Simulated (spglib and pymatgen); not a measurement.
# Sr$_{2}$FeO$_{3}$F in I4mm

Space group I4mm (No. 107); a = b = 3.9298 Å, c = 13.0326 Å, α = β = γ = 90.00°

```json
[
 {"atom": "Sr", "site": "2a", "symmetry": "4mm", "x": "0.0000", "y": "0.0000", "z": "0.1348"},
 {"atom": "Sr", "site": "2a", "symmetry": "4mm", "x": "0.0000", "y": "0.0000", "z": "0.8634"},
 {"atom": "Fe", "site": "2a", "symmetry": "4mm", "x": "0.0000", "y": "0.0000", "z": "0.4815"},
 {"atom": "O", "site": "2a", "symmetry": "4mm", "x": "0.0000", "y": "0.0000", "z": "0.3314"},
 {"atom": "O", "site": "4b", "symmetry": "2mm.", "x": "0.0000", "y": "0.5000", "z": "0.0058"},
 {"atom": "F", "site": "2a", "symmetry": "4mm", "x": "0.0000", "y": "0.0000", "z": "0.6772"}
]
```

Task: Generate every atomic position in the conventional cell.

Result: 14 atoms, in fractional coordinates:

| atom | x | y | z |
|---|---|---|---|
| Sr | 0.0000 | 0.0000 | 0.1348 |
| Sr | 0.5000 | 0.5000 | 0.6348 |
| Sr | 0.0000 | 0.0000 | 0.8634 |
| Sr | 0.5000 | 0.5000 | 0.3634 |
| Fe | 0.0000 | 0.0000 | 0.4815 |
| Fe | 0.5000 | 0.5000 | 0.9815 |
| O | 0.0000 | 0.0000 | 0.3314 |
| O | 0.5000 | 0.5000 | 0.8314 |
| O | 0.0000 | 0.5000 | 0.0058 |
| O | 0.0000 | 0.5000 | 0.5058 |
| O | 0.5000 | 0.0000 | 0.0058 |
| O | 0.5000 | 0.0000 | 0.5058 |
| F | 0.0000 | 0.0000 | 0.6772 |
| F | 0.5000 | 0.5000 | 0.1772 |

Coordinates from mp-1218828 of the Materials Project (computed, not measured). Analysis: spglib and pymatgen, 0.01 Å.
